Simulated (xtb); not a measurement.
In(OH)2(NH2) (H₄InNO₂), SMILES [OH][In]([OH])[NH2]. All values are semi-empirical tight-binding results from xtb (GFN2-xTB unless named), good for trends rather than for accurate numbers. The structure is a stationary point at GFN2-xTB. One conformer was computed; it need not be the lowest.

Optimised geometry:

Bond lengths (Å): In1–O2 1.947, In1–O4 1.939, In1–N6 2.050, O2–H3 0.955, O4–H5 0.958, N6–H7 1.015, N6–H8 1.017. Bond angles (°): O2–In1–O4 112.6, O2–In1–N6 123.3, O4–In1–N6 123.9, In1–O2–H3 113.2, In1–O4–H5 108.8, In1–N6–H7 107.2, In1–N6–H8 110.1, H7–N6–H8 106.6.
Charge 0, spin multiplicity 1.

For metal compounds this method's bond lengths and energies can be far off.

Question: Estimate the properties. (An estimate is asked for; the answer gives what the named calculation found.)

Answer: 
```yaml
orbital_gap: 3.04 eV
zero_point_energy: 29.5 kcal/mol
G − E(el) at 298.15 K (modified RRHO): 9.2 kcal/mol
```

Question: Give the atomic charges and the Wiberg bond orders between heavy atoms. (Estimate from the structure and the level; the computed values follow.)

Answer: charges (e) In1 0.35, O2 -0.50, H3 0.31, O4 -0.49, H5 0.33, N6 -0.37, H7 0.19, H8 0.18. Bond orders In1–O2 0.98, In1–O4 1.02, In1–N6 0.95.
